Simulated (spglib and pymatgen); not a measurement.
Simulated powder pattern, Cu Kα, λ = 1.54184 Å (kinematic, ideal powder, no thermal factors, no anomalous dispersion; the 14 strongest lines at most, above 1 %, up to 2θ = 90°):

```
2θ (°)  I/Imax (%)
------  ----------
30.56           49
30.73          100
30.76          100
30.85           48
43.97           57
44.10           30
54.42           17
54.44           18
54.60           21
54.77           22
54.82           33
64.01           16
64.07           16
72.83           16
```

Problem. To which candidate does the pattern belong?
A. SrLi2Nb2O7, Cmcm (No. 63), a = 18.3353 Å, b = 5.6766 Å, c = 5.6656 Å, α = β = γ = 90.00°
B. Sr2LuNbO6, P2₁/c (No. 14), a = 5.8540 Å, b = 5.8525 Å, c = 10.1307 Å, α = γ = 90.00°, β = 125.15°
C. Sr2NbInO6, P2₁/c (No. 14), a = 5.7972 Å, b = 5.8514 Å, c = 10.0474 Å, α = γ = 90.00°, β = 125.17°
D. Sr2NbFeO6, Fm-3m (No. 225), a = b = c = 8.0470 Å, α = β = γ = 90.00°

Solution. C, Sr2NbInO6, P2₁/c (No. 14), a = 5.7972 Å, b = 5.8514 Å, c = 10.0474 Å, α = γ = 90.00°, β = 125.17°

Other candidates: SrLi2Nb2O7, DFT-relaxed, Materials Project mp-557857; Sr2NbFeO6, DFT-relaxed, Materials Project mp-1218741; Sr2LuNbO6, DFT-relaxed, Materials Project mp-1188959.

Structure: Materials Project mp-20222, relaxed with DFT. By spglib and pymatgen, symprec 0.01 Å.
